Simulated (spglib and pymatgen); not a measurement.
SmMn4(CuO4)3 structure problem

Given:

```xyz
20
Lattice="-3.7188 3.7188 3.7188 3.7188 -3.7188 3.7188 3.7188 3.7188 -3.7188" Properties=species:S:1:pos:R:3 pbc="T T T"
Sm     0.0000     0.0000     0.0000
Mn     1.8594     1.8594     1.8594
Mn     1.8594     1.8594    -1.8594
Mn    -1.8594     1.8594     1.8594
Mn     1.8594    -1.8594     1.8594
Cu     3.7188     0.0000     0.0000
Cu     0.0000     3.7188     0.0000
Cu     0.0000     0.0000     3.7188
O     -1.4541     3.7188     2.4524
O      5.1729     0.0000     1.2663
O      1.4541     3.7188     2.4524
O      2.2647     0.0000     1.2663
O      2.4524    -1.4541     3.7188
O      1.2663     5.1729     0.0000
O      2.4524     1.4541     3.7188
O      1.2663     2.2647     0.0000
O      3.7188     2.4524    -1.4541
O      0.0000     1.2663     5.1729
O      3.7188     2.4524     1.4541
O      0.0000     1.2663     2.2647
```

Question: Find the space group, the conventional cell and the occupied Wyckoff positions.

Answer: Cubic, point group m-3, Pearson symbol cI40; the primitive cell holds 20 atoms. Sites, in one of the equivalent choices of origin:

Space group Im-3 (No. 204); a = 7.438 Å, b = 7.438 Å, c = 7.438 Å, α = 90.00°, β = 90.00°, γ = 90.00°

```tsv
atom	site	symmetry	x	y	z
Sm	2a	m-3.	0.0000	0.0000	0.0000
Mn	8c	.-3.	0.2500	0.2500	0.2500
Cu	6b	mmm..	0.0000	0.0000	0.5000
O	24g	m..	0.0000	0.1703	0.3045
```

Coordinates from mp-561515 of the Materials Project (computed, not measured). Analysis: spglib and pymatgen, 0.01 Å.
